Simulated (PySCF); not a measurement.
In(F)(NH2)2 (FH4InN2), SMILES [NH2][In]([NH2])[F]. Geometry optimised at PBE0-D3(BJ)/def2-SVP. The def2 effective core potentials stand for the cores of In; spin–orbit coupling is left out. Other conformers were not sampled.

Computed equilibrium geometry at PBE0-D3(BJ)/def2-SVP (PySCF confirms it by a frequency run) as bond lengths and angles, and its point group (one conformer of several):
point group Cs.
Atoms: In1 F2 N3 H4 H5 N6 H7 H8. Bonds (Å): In1–F2 1.969, In1–N3 2.022, In1–N6 2.022, N3–H4 1.018, N3–H5 1.017, N6–H7 1.017, N6–H8 1.018. Bond angles (°): F2–In1–N3 112.8, F2–In1–N6 112.8, N3–In1–N6 133.1, In1–N3–H4 113.6, In1–N3–H5 116.2, H4–N3–H5 108.5, In1–N6–H7 116.2, In1–N6–H8 113.6, H7–N6–H8 108.5.
